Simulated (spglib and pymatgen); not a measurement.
## Na3CoF6 structure problem

```cif
data_Co2F12Na6
_chemical_formula_sum 'Na6 Co2 F12'
_space_group_name_H-M_alt 'P21/c'
_space_group_IT_number 14
_space_group_name_Hall '-P 2ybc'
_cell_length_a 5.36903
_cell_length_b 5.60802
_cell_length_c 9.35465
_cell_angle_alpha 90.000
_cell_angle_beta 124.625
_cell_angle_gamma 90.000
loop_
_atom_site_label
_atom_site_type_symbol
_atom_site_symmetry_multiplicity
_atom_site_Wyckoff_symbol
_atom_site_fract_x
_atom_site_fract_y
_atom_site_fract_z
_atom_site_occupancy
Na1 Na 4 e 0.72723 0.06128 0.24625 1
Na2 Na 2 d 0.50000 0.00000 0.50000 1
Co1 Co 2 a 0.00000 0.00000 0.00000 1
F1 F 4 e 0.23677 0.27453 0.07016 1
F2 F 4 e 0.10762 0.94756 0.22448 1
F3 F 4 e 0.33254 0.82249 0.05161 1
```

Q: Treat the ions as point charges Na +1, Co +3, F -1: what are the Madelung potentials and the lattice sum per formula unit?

A: Ewald energy -102.25 eV per Na3CoF6 (-9866 kJ/mol). Potentials: Na (4e) -11.16 V, Na (2d) -12.49 V, Co (2a) -31.12 V, F (4e at 0.237, 0.275, 0.070) 12.61 V, F (4e at 0.108, 0.948, 0.224) 12.78 V, F (4e at 0.333, 0.822, 0.052) 12.78 V (zero of potential: the cell average). This is the point-charge term alone, without repulsion, polarisation or covalency.

The structure is the DFT-relaxed one (GGA, GGA+U or r2SCAN) of Materials Project entry mp-1210465. By spglib and pymatgen, symprec 0.01 Å.
